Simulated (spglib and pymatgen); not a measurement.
Nd2Si2PbSe8 in Cc

Space group Cc (No. 9); a = 16.3349 Å, b = 9.4626 Å, c = 10.7486 Å, α = γ = 90.00°, β = 119.15°

```
atom  site  symmetry       x       y       z
----  ----  --------  ------  ------  ------
Nd      4a         1  0.1567  0.4064  0.2514
Nd      4a         1  0.4984  0.4399  0.2471
Si      4a         1  0.4106  0.2552  0.4786
Si      4a         1  0.0901  0.7458  0.0222
Pb      4a         1  0.3390  0.0892  0.7501
Se      4a         1  0.4298  0.0330  0.5729
Se      4a         1  0.0595  0.1569  0.0569
Se      4a         1  0.3292  0.6043  0.0540
Se      4a         1  0.0876  0.4831  0.4509
Se      4a         1  0.4429  0.6602  0.4358
Se      4a         1  0.1655  0.1209  0.4298
Se      4a         1  0.3291  0.2632  0.2335
Se      4a         1  0.1618  0.7443  0.2669
```

**Question.** How many optical modes are there at Γ, of which symmetry, and which show in IR and Raman spectra?

**Answer.** Point group m, 26 atoms in the primitive cell, 78 modes. Γ = 39A' + 39A''. Acoustic: 2A' + A''. IR active: 37A' + 38A''. Raman active: 37A' + 38A''. Silent: none. (Labels as in phonopy's character tables, standard setting.)

Structure: Materials Project mp-1220616, relaxed with DFT. Analysis: spglib and pymatgen, 0.01 Å.
